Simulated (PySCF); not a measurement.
Ga(F)2(Me)(OH2) (CH5F2GaO), SMILES O.[F][Ga]([CH3])[F] (of its parts, which are bonded in the computed structure), neutral, multiplicity 1. Atoms are numbered in the order given.

```xyz
10

Ga     0.1894     0.1350     0.0000
F     -0.6218     0.7765    -1.4545
F     -0.6218     0.7765     1.4545
C      2.0273    -0.5136     0.0000
H      2.2147    -1.1209    -0.8973
H      2.2147    -1.1209     0.8973
H      2.7213     0.3400     0.0000
O     -1.2981    -1.3800     0.0000
H     -1.8036    -1.0688    -0.7735
H     -1.8036    -1.0688     0.7735
```
Charge 0, spin multiplicity 1.

Geometry optimised at B3LYP-D3(BJ)/def2-SVP. The structure was generated by enumeration; whether it is a known compound was not checked.

All values below come from HF/def2-TZVP (PySCF).

ESP charges are fitted to the potential on shells at 1.4 to 2.0 van der Waals radii. Atomic charges (e):

```tsv
atom	Löwdin	ESP fit	Mulliken
Ga1	0.21	1.34	1.13
F2	-0.23	-0.59	-0.55
F3	-0.23	-0.59	-0.55
C4	-0.48	-0.89	-0.62
H5	0.13	0.19	0.14
H6	0.13	0.19	0.14
H7	0.13	0.20	0.14
O8	-0.08	-0.73	-0.63
H9	0.21	0.44	0.40
H10	0.21	0.44	0.40
```
